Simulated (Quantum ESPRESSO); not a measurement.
## Magnetic state of K2MnSe2 from several starts

A self-consistent run ends on one state, which hangs on the start. Several orders of K2MnSe2 are started in Quantum ESPRESSO and their energies compared.

Calculated with Quantum ESPRESSO 7.5; PBE with U = 4 eV on Mn d (ortho-atomic projectors); plane waves with GBRV 1.5 PBE potentials, no spin-orbit coupling.

Most raw output is cut from this account.

### 1. Starting point

It takes space group Ibam (No. 72, orthorhombic). Conventional cell: a = 7.166 Å, b = 13.193 Å, c = 6.440 Å, α = 90.00°, β = 90.00°, γ = 90.00°. Nearest to K lie 6 Se at 3.28 to 3.89 Å and 2 Mn at 3.50 Å. Nearest to Mn lie 4 Se at 2.56 Å. Se has 2 Mn at 2.56 Å and 6 K at 3.28 to 3.89 Å nearest. Farther neighbours and most contacts between anions are not listed.

The cell comes from the Crystallography Open Database.

### 2. Run 1 (ferro ++)

The signs are those of the starting moments on the seeded atoms, the atoms that are given a moment.

File pw.in:

```
&CONTROL
  calculation = 'scf'
  prefix = 'pwscf'
  outdir = './tmp'
  pseudo_dir = './pseudo'
  disk_io = 'nowf'
/
&SYSTEM
  ibrav = 0
  celldm(1) = 8
  nat = 10
  ntyp = 3
  ecutwfc = 40
  ecutrho = 280
  nbnd = 64
  occupations = 'smearing'
  smearing = 'fd'
  degauss = 0.00367493
  nspin = 2
  starting_magnetization(1) = 0
  starting_magnetization(2) = 0.3
  starting_magnetization(3) = 0
/
&ELECTRONS
  conv_thr = 2d-08
  electron_maxstep = 150
  mixing_beta = 0.3
/
ATOMIC_SPECIES
K      39.0983 k_pbe_v1.4.uspp.F.UPF
Mn     54.9380 mn_pbe_v1.5.uspp.F.UPF
Se     78.9710 se_pbe_v1.uspp.F.UPF
CELL_PARAMETERS alat
  -0.8463610880668    1.5581972976367    0.7606147651619
   0.8463610880668   -1.5581972976367    0.7606147651619
   0.8463610880668    1.5581972976367   -0.7606147651619
ATOMIC_POSITIONS crystal
K       0.1463900000    0.3393000000    0.4856900000
K       0.8536100000    0.6607000000    0.5143100000
K       0.3536100000    0.8393000000    0.1929100000
K       0.6463900000    0.1607000000    0.8070900000
Mn      0.2500000000    0.2500000000    0.0000000000
Mn      0.7500000000    0.7500000000    0.0000000000
Se      0.8940800000    0.1982700000    0.0923500000
Se      0.1059200000    0.8017300000    0.9076500000
Se      0.6059200000    0.6982700000    0.3041900000
Se      0.3940800000    0.3017300000    0.6958100000
K_POINTS automatic
6 6 6 0 0 0
HUBBARD {ortho-atomic}
U Mn-3d 4.0000
```

Command:

```console
> OMP_NUM_THREADS=1 mpirun -n 4 pw.x -nk 4 -in pw.in > pw.out
```

The job ended after 7 min (4 MPI ranks of Intel Xeon 6975P-C (Granite Rapids), shared host; peak memory 2.3 GiB; 28 min of CPU time).

Spin moment in the atom's sphere by atom:

```
atom  spin moment in the atom's sphere (μB)
  K1                                   0.01
  K2                                   0.01
  K3                                   0.01
  K4                                   0.01
 Mn5                                   4.39
 Mn6                                   4.39
 Se7                                   0.03
 Se8                                   0.03
 Se9                                   0.03
Se10                                   0.03
```

Read from the output:

```
smearing term TS       : 4.92e-10 eV
magnetization          : 10 μB
absolute magnetization : 10.10 μB
final state            : ferromagnetic
```

Spin density in the ab plane of the conventional cell at fractional z = 0.000, with atoms of K and Se within 0.2 Å of it.

Ten even steps from '_' (-1.36 × 1e-2 e/Å³) to '@' (2.05 × 1e-2 e/Å³), each cell a mean:
```
##==....==++++++============------++**%%
--____::++@@@@##++==========----==++++++
----++++@@++##**++====================--
==**@@@@**++++++++======++========------
==++**####++++==========================
======++++==============================
========================++++++++========
====++==========--====++##%%##**++++====
==============--------++%%##**++**++++==
==================--::::--==%%**%%##++==
========----==++****==..__::++@@%%**++==
==========----==**%%%%++::::--==++======
====++++**++::..::++%%##++==----========
==++**%%@@##==..__::==++++====--========
==++**######%%++==----==================
====++++++++%%@@##==--------======++====
======++++**####**======================
==========++++++========================
============================++++++++++==
==----====================++++**%%%%**==
------==================++**++++##%%##==
--====================++**%%%%####--::::
++**++====--============++##@@##--____::
%%##++------==============++++==::::==##
```
Columns run along a (7.2 Å), rows up along b (13.2 Å), edges of the conventional cell, whose origin can differ from the input's. Atoms in or near the plane, at fractional coordinates: K at (0.34, 0.15), K at (0.66, 0.85), K at (0.84, 0.35), K at (0.16, 0.65), Se at (0.20, 0.89), Se at (0.80, 0.11), Se at (0.70, 0.61), Se at (0.30, 0.39).

Valence density in the ab plane of the conventional cell at fractional z = 0.000, with atoms of K and Se within 0.2 Å of it. It is the smooth field of the valence electrons, not physical close to the nuclei.

Ten even steps from '_' (0.0 e/Å³) to '@' (3.3 e/Å³), each cell a mean:
```
____........____________________________
__..::....::..__________......__________
__....::++..::________--##%%##::________
__....::..::..______..++@@##@@==________
________..____________::++**++..________
________________________________________
____......______________________________
__--##%%##::____________........________
..++@@##@@==__________..::....::..______
__::++**==..__________..::::==..::______
______________________........::..______
________________________________________
__________......________________________
______..::....::..______________....____
______..::::++..::..________..++%%%%++..
______....::..::..__________::%%%%%%%%::
____________..________________--****--__
________________________________________
____________....________________________
________..++%%%%++..__________......____
________::%%%%%%%%::______..::..::::..__
__________--****--________..::::++..::..
____________________________..::..::..__
________________________________________
```
Columns run along a (7.2 Å), rows up along b (13.2 Å), edges of the conventional cell, whose origin can differ from the input's. Atoms in or near the plane, at fractional coordinates: K at (0.34, 0.15), K at (0.66, 0.85), K at (0.84, 0.35), K at (0.16, 0.65), Se at (0.20, 0.89), Se at (0.80, 0.11), Se at (0.70, 0.61), Se at (0.30, 0.39).

### 3. Run 2, typed as antiferro +−

Changes to pw.in since step 2:

```diff
@@ -11,6 +11,6 @@
   nat = 10
-  ntyp = 3
+  ntyp = 4
   ecutwfc = 40
   ecutrho = 280
-  nbnd = 64
+  nbnd = 59
   occupations = 'smearing'
@@ -21,3 +21,4 @@
   starting_magnetization(2) = 0.3
-  starting_magnetization(3) = 0
+  starting_magnetization(3) = -0.3
+  starting_magnetization(4) = 0
 /
@@ -30,3 +31,4 @@
 K      39.0983 k_pbe_v1.4.uspp.F.UPF
-Mn     54.9380 mn_pbe_v1.5.uspp.F.UPF
+Mn1    54.9380 mn_pbe_v1.5.uspp.F.UPF
+Mn2    54.9380 mn_pbe_v1.5.uspp.F.UPF
 Se     78.9710 se_pbe_v1.uspp.F.UPF
@@ -41,4 +43,4 @@
 K       0.6463900000    0.1607000000    0.8070900000
-Mn      0.2500000000    0.2500000000    0.0000000000
-Mn      0.7500000000    0.7500000000    0.0000000000
+Mn1     0.2500000000    0.2500000000    0.0000000000
+Mn2     0.7500000000    0.7500000000    0.0000000000
 Se      0.8940800000    0.1982700000    0.0923500000
@@ -50,2 +52,3 @@
 HUBBARD {ortho-atomic}
-U Mn-3d 4.0000
+U Mn1-3d 4.0000
+U Mn2-3d 4.0000
```

The job ended after 6.9 min (4 MPI ranks; peak memory 2.2 GiB).

Spin moment in the atom's sphere by atom:

```
atom  spin moment in the atom's sphere (μB)
  K1                                   0.00
  K2                                   0.00
  K3                                   0.00
  K4                                   0.00
 Mn5                                   4.35
 Mn6                                  -4.35
 Se7                                   0.00
 Se8                                   0.00
 Se9                                   0.00
Se10                                   0.00
```

Read from the output:

- smearing term TS: 1.69e-11 eV
- magnetization: 0 μB
- absolute magnetization: 9.764 μB
- final state: antiferromagnetic

Spin density in the ab plane of the conventional cell at fractional z = 0.000, with atoms of K and Se within 0.2 Å of it.

Values in units of 1e-5 e/Å³, 13 rows by 16 columns, each cell a mean:
```
 0.0  0.1 -0.2 -0.4  0.1  0.0  0.0  0.1  0.0  0.0  0.0  0.1 -0.1  0.0 -0.1  0.2
-0.1  0.1  0.1  0.2 -0.3  0.1  0.0  0.0  0.0  0.0 -0.1 -0.1  0.1  0.0 -0.1  0.0
 0.0  0.0  0.1  0.2  0.0  0.0  0.0  0.0  0.0  0.0  0.2  0.0  0.0  0.0  0.0  0.0
 0.0  0.0  0.0  0.0  0.0  0.0  0.0  0.0  0.0  0.0  0.0  0.0  0.1  0.0  0.0  0.0
 0.0  0.0  0.1 -0.1  0.0 -0.1  0.1  0.0  0.0  0.1 -0.8  3.7  0.5 -0.1  0.0  0.0
 0.0  0.0  0.0  0.0  0.0  0.0 -0.1  0.0  0.1 -0.1  0.7 -3.5 -0.5  0.1  0.0  0.0
 0.2 -0.1  0.0  0.1  0.0  0.0  0.1 -0.2 -0.1 -0.1 -0.1  0.0 -0.1  0.0 -0.1  0.0
 0.0  0.0  0.0 -0.2 -0.9  0.1  0.0  0.1  0.0  0.1  0.0  0.0  0.0  0.0  0.1  0.0
 0.0  0.0  0.0  0.2  0.7  0.2  0.0 -0.1  0.0 -0.1  0.0  0.1 -0.1  0.0  0.0  0.0
 0.0  0.0  0.0  0.1 -0.1  0.0  0.0  0.1  0.0  0.1  0.0  0.0  0.0  0.0  0.0  0.0
 0.0  0.0  0.0  0.0  0.0  0.0  0.0  0.0  0.0  0.0  0.0 -0.1  0.2  0.1  0.0  0.0
 0.0  0.0 -0.1  0.1  0.0 -0.1  0.1  0.0  0.0  0.0  0.0  0.0  0.2  1.1  0.0 -0.1
-0.1 -0.1  0.0  0.0  0.0  0.0  0.0 -0.1  0.0  0.0  0.0  0.1 -0.1 -1.5  0.1  0.2
```
Columns run along a (7.2 Å), rows up along b (13.2 Å), edges of the conventional cell, whose origin can differ from the input's. Atoms in or near the plane, at fractional coordinates: K at (0.34, 0.15), K at (0.66, 0.85), K at (0.84, 0.35), K at (0.16, 0.65), Se at (0.20, 0.89), Se at (0.80, 0.11), Se at (0.70, 0.61), Se at (0.30, 0.39).

Valence density in the ab plane of the conventional cell at fractional z = 0.000, with atoms of K and Se within 0.2 Å of it. It is the smooth field of the valence electrons, not physical close to the nuclei.

Ten even steps from '_' (0.0 e/Å³) to '@' (3.3 e/Å³), each cell a mean:
```
____........____________________________
__..::....::..__________......__________
__....::++..::________--##%%##::________
__....::..::..______..++@@##@@==________
______....____________::++**++..________
________________________________________
____......______________________________
__--##%%##::____________........________
..++@@##@@==__________..::....::..______
__::++**==..__________..::::==..::______
______________________........::..______
________________________________________
__________......________________________
______..::....::..______________....____
______..::::++..::..________..++%%%%++..
______....::..::..__________::%%%%%%%%::
____________..________________--****--__
________________________________________
____________....________________________
________..++%%%%++..__________......____
________::%%%%%%%%::______..::..::::..__
__________--****--________..::::++..::..
____________________________..::..::..__
________________________________________
```
Columns run along a (7.2 Å), rows up along b (13.2 Å), edges of the conventional cell, whose origin can differ from the input's. Atoms in or near the plane, at fractional coordinates: K at (0.34, 0.15), K at (0.66, 0.85), K at (0.84, 0.35), K at (0.16, 0.65), Se at (0.20, 0.89), Se at (0.80, 0.11), Se at (0.70, 0.61), Se at (0.30, 0.39).

### 4. Run 3, typed as no spin polarisation

Changes to pw.in since step 3:

```diff
@@ -11,3 +11,3 @@
   nat = 10
-  ntyp = 4
+  ntyp = 3
   ecutwfc = 40
@@ -18,7 +18,2 @@
   degauss = 0.00367493
-  nspin = 2
-  starting_magnetization(1) = 0
-  starting_magnetization(2) = 0.3
-  starting_magnetization(3) = -0.3
-  starting_magnetization(4) = 0
 /
@@ -31,4 +26,3 @@
 K      39.0983 k_pbe_v1.4.uspp.F.UPF
-Mn1    54.9380 mn_pbe_v1.5.uspp.F.UPF
-Mn2    54.9380 mn_pbe_v1.5.uspp.F.UPF
+Mn     54.9380 mn_pbe_v1.5.uspp.F.UPF
 Se     78.9710 se_pbe_v1.uspp.F.UPF
@@ -43,4 +37,4 @@
 K       0.6463900000    0.1607000000    0.8070900000
-Mn1     0.2500000000    0.2500000000    0.0000000000
-Mn2     0.7500000000    0.7500000000    0.0000000000
+Mn      0.2500000000    0.2500000000    0.0000000000
+Mn      0.7500000000    0.7500000000    0.0000000000
 Se      0.8940800000    0.1982700000    0.0923500000
@@ -52,3 +46,2 @@
 HUBBARD {ortho-atomic}
-U Mn1-3d 4.0000
-U Mn2-3d 4.0000
+U Mn-3d 4.0000
```

It took 6.5 min on 4 MPI ranks; peak memory 1.6 GiB.

Numbers from this step:

```
smearing term TS : 0.06209 eV
final state      : non-magnetic (no spin polarisation)
```

### 5. An input with a fault

As a test, an input with a fault in it is run.

Changes to pw.in since step 4:

```diff
@@ -9,3 +9,2 @@
   ibrav = 0
-  celldm(1) = 8
   nat = 10
@@ -14,3 +13,3 @@
   ecutrho = 280
-  nbnd = 59
+  nbnd = 64
   occupations = 'smearing'
@@ -18,2 +17,6 @@
   degauss = 0.00367493
+  nspin = 2
+  starting_magnetization(1) = 0
+  starting_magnetization(2) = 0.3
+  starting_magnetization(3) = 0
 /
@@ -21,3 +24,3 @@
   conv_thr = 2d-08
-  electron_maxstep = 150
+  electron_maxstep = 6
   mixing_beta = 0.3
@@ -28,6 +31,6 @@
 Se     78.9710 se_pbe_v1.uspp.F.UPF
-CELL_PARAMETERS alat
-  -0.8463610880668    1.5581972976367    0.7606147651619
-   0.8463610880668   -1.5581972976367    0.7606147651619
-   0.8463610880668    1.5581972976367   -0.7606147651619
+CELL_PARAMETERS angstrom
+  -3.5830000000    6.5965000000    3.2200000000
+   3.5830000000   -6.5965000000    3.2200000000
+   3.5830000000    6.5965000000   -3.2200000000
 ATOMIC_POSITIONS crystal
```

Wall time 3.2 min (4 MPI ranks); peak memory 2.2 GiB.

Residual by cycle:

cycle, log10 residual and a bar from the least value:
```
        1        1.6 ##############################
        2        0.5 ######################
        3       -0.1 #################
        4       -0.7 #############
        5       -1.2 #########
        6       -2.4
```

The run stopped without converging, so none of its numbers is a property of the system.

After 6 cycles the residual stands at 0.0040. The cap of 6 cycles in the input ended the loop.

The fault put into the input: too few SCF iterations.

### 6. Ranking

An order is kept where moments of 0.15 μB or more survive with the typed signs; meshes match where a doubled cell samples the same k points as the first cell.

Orders:

```
               start        final state  typed order kept  energy over the lowest (meV a seeded atom)  largest site moment (μB)  net moment (μB a cell of the first run)  mesh matched  CPU time (s)
            ferro ++      ferromagnetic               yes                                        99.3                     4.391                                       10           yes          1691
        antiferro +-  antiferromagnetic               yes                                           0                     4.351                                        0           yes          1649
no spin polarisation       non-magnetic                 -                                        6253                         0                                        0           yes          1567
```

### 7. Occupations of the corrected shells in the lowest state

Occupations of the Hubbard shells:

```
block  type  shell  spin  electrons             occupation numbers
    5   Mn1     3d    up      4.949  0.986 0.988 0.988 0.990 0.997
    5   Mn1     3d  down     0.3468  0.038 0.041 0.080 0.091 0.096
    6   Mn2     3d    up     0.3468  0.038 0.041 0.080 0.091 0.096
    6   Mn2     3d  down      4.949  0.986 0.988 0.988 0.990 0.997
```

### 8. Outcome

* lowest state found: antiferromagnetic (from antiferro +-)
* largest site moment: 4.35 μB
* next state with moments: ferromagnetic, 99.3 meV a seeded atom higher
* state without moments (under the same U): 6253 meV a seeded atom higher

What this shows: Under a U the spinless run pays the Hubbard penalty of a partly filled shell, so its energy overstates what forming the moments gains. Only these 3 starts were compared; other wavevectors, canted and longer-period orders were not.

[Logs and program files are shortened in this print: banners, set-up blocks, solver, clock and traceback lines can be left out without a mark of their own.]

[Logs are printed without paths, hosts, clocks, repeated set-up lines and the standing remarks that a program may print on its own settings, such as how far it seeks lower states.]

[Hosts, paths, dates, database ids (printed as entryN), source tags and the programs' standing remarks are cut or masked in the printed files.]

[Where a cell is said to come from a database of computed structures, the database is the Materials Project.]
